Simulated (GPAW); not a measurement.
GPAW 25.7.0, DFT, PBE, plane waves, PAW datasets of gpaw-data 1.0.1: Rb2TlAgF6 (from the phase in space group 225, mp-1110598) (F6Rb2AgTl), 10 atoms. Basis and mesh were picked for this test and aren't claimed converged.

cell: 6.52, 6.52, 6.52 Å; 60, 60, 60°
task: scf
mode.name: pw
mode.ecut: 500 eV
xc: PBE
k mesh: 4×4×4
kpts.gamma: true
occupations.name: fermi-dirac
occupations.width: 0.02 eV
convergence.density (electrons an electron): 1e-05
maxiter: 150
parallel.kpt: 2
parallel.band: 1
parallel.domain: 1
parallel.sl_auto: false
parallel.augment_grids: true
eigensolver.name: dav (default)
eigensolver.niter: 2 (default)
mixer.method: separate (default)
convergence.eigenstates (eV² an electron): 4e-08 (default)
convergence.energy (eV an electron): 0.0005 (default)
k-points after symmetry: 8
bands: 55
electrons: 90
plane waves: 4992
coarse grid: 35*35*35
symmetry operations: 48

Settings of this run: mixer.beta = 0.1, mixer.nmaxold = 1, mixer.weight = 50, mixer.backend = pulay; 2 ranks.

| iteration | energy (eV) | log10 change of eigenstates | log10 change of density |
|---|---|---|---|
| 2 | -39.784510 | -1.31 | -1.22 |
| 3 | -38.867614 | -1.60 | -1.31 |
| 4 | -38.425047 | -1.88 | -1.38 |
| 5 | -38.208177 | -2.22 | -1.44 |
| 6 | -38.097947 | -2.62 | -1.50 |
| 7 | -38.038983 | -2.98 | -1.55 |
| 8 | -38.005688 | -3.35 | -1.60 |
| 9 | -37.985826 | -3.74 | -1.65 |
| 10 | -37.973395 | -4.05 | -1.69 |
| 11 | -37.965339 | -4.28 | -1.74 |
| 12 | -37.960018 | -4.48 | -1.79 |
| 13 | -37.956487 | -4.66 | -1.84 |
| 14 | -37.954164 | -4.84 | -1.88 |
| 15 | -37.952670 | -4.99 | -1.93 |
| … | … | … | … |
| 43 | -37.953023 | -7.71 | -3.23 |
| 44 | -37.953036 | -7.81 | -3.27 |
| 45 | -37.953046 | -7.90 | -3.32 |
| 46 | -37.953055 | -7.99 | -3.37 |
| 47 | -37.953063 | -8.08 | -3.41 |
| 48 | -37.953069 | -8.17 | -3.46 |
| 49 | -37.953074 | -8.26 | -3.50 |
| 50 | -37.953078 | -8.35 | -3.55 |
| … | … | … | … |
| 76 | -37.953099 | -10.64 | -4.70 |
| 77 | -37.953099 | -10.72 | -4.75 |
| 78 | -37.953099 | -10.81 | -4.79 |
| 79 | -37.953099 | -10.90 | -4.84 |
| 80 | -37.953099 | -10.98 | -4.88 |
| 81 | -37.953099 | -11.07 | -4.92 |
| 82 | -37.953099 | -11.16 | -4.97 |
| 83 | -37.953099 | -11.24 | -5.01 |

It converged after 83 SCF iterations.

The cycle is slow. Which setting should be changed?

Several could match; the one computed here: mixer.nmaxold = 5 (16 SCF iterations) or mixer.nmaxold = 10 (16 SCF iterations), all else kept. With more settings changed, the fewest of all runs of this system: mixer.beta = 0.6, mixer.nmaxold = 8, mixer.weight = 1 (11). The first change moves the result by: energy under 0.001 meV/atom, forces (largest component) 0.26 meV/Å. Counts are of single runs.
